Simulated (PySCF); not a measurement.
Gas-phase reaction: SiH + CH₄ + CH₃ → ethylsilane

Computed with PySCF and rigid-rotor harmonic-oscillator thermochemistry at 1 bar. † marks an energy on the PBE0/def2-TZVP geometry and frequencies; other levels use their own. CCSD(T) freezes the core. 6-31G* has spherical d functions here. Open shells (unrestricted): SiH (multiplicity 2, electronic degeneracy 4), CH₃ (multiplicity 2); the rest are closed-shell singlets. Spin-orbit splitting is ignored; it lowers the true energy and changes the entropy of SiH. B3LYP is the form with VWN-RPA correlation. CCSD(T) isn't extrapolated to the basis-set limit; its ΔH°(298 K) is -454.4 kJ in def2-SVP and -466.6 kJ in def2-TZVPP. The harmonic model lacks anharmonicity and excited electronic states, which grow with temperature; levels with a mode under 35 cm⁻¹ are left out. Internal rotation in ethylsilane is treated as a harmonic vibration of one conformer, which makes the entropy rough. Warning, large T1 diagnostic: SiH (CCSD(T)/def2-TZVPP†).

ΔH° and ΔS° at 298 K: B3LYP/6-31G* -445 kJ, -282 J/K; BLYP/def2-TZVP† -424 kJ, -281 J/K; CCSD(T)/def2-TZVPP† -467 kJ, -281 J/K.

Question: With the heat capacities included, give log10 K (1 bar) at 500, 600, 1400, 1600, 2000 K from B3LYP/6-31G*, BLYP/def2-TZVP†, CCSD(T)/def2-TZVPP†.

Answer: 
```
T (K)  B3LYP/6-31G*  BLYP/def2-TZVP†  CCSD(T)/def2-TZVPP†
-----  ------------  ---------------  -------------------
500            31.7             29.6                 34.0
600            24.0             22.2                 25.9
1400            2.1              1.4                  3.0
1600            0.1             -0.5                  0.9
2000           -2.6             -3.1                 -1.9
```
